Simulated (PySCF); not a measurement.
Gas-phase reaction: 3 Ga(CH₃)₃.NH₃ + 3 C₃H₄ (allene) ⇌ 3 Ga(CH₃)₂NH₂ + 4 C₃H₆ (propylene)

Method: PySCF energies plus ideal-gas RRHO corrections (1 bar). † marks an energy on the PBE0/def2-TZVP geometry and frequencies; other levels use their own. MP2 freezes the core. 6-31G* has spherical d functions here. All species are closed-shell singlets. B3LYP is the form with VWN-RPA correlation. Ga: all electrons, no relativistic terms. Adducts (Ga(CH₃)₃.NH₃) have no counterpoise correction, and HF, PBE, BLYP, B3LYP and PBE0 lack dispersion. Ga(CH₃)₂NH₂: computed as isolated molecules; such fragments, hydroxides, amides, oligomers or adducts are transient or little studied in the gas. MP2 isn't extrapolated to the basis-set limit.

| level | ΔH°(298 K), kJ |
|---|---|
| B3LYP/6-31G* | -283 |
| B3LYP/def2-TZVP† | (withheld) |
| MP2/def2-SVP† | -280 |
| MP2/def2-TZVPP† | (withheld) |
| PBE/def2-SVP | -257 |
| LDA/def2-TZVP† | -248 |
| ωB97M-V/def2-TZVP† | (withheld) |

### Question
Fill in the missing entries.

### Answer

- B3LYP/def2-TZVP†, ΔH°(298 K), kJ: -277
- MP2/def2-TZVPP†, ΔH°(298 K), kJ: -261
- ωB97M-V/def2-TZVP†, ΔH°(298 K), kJ: -251
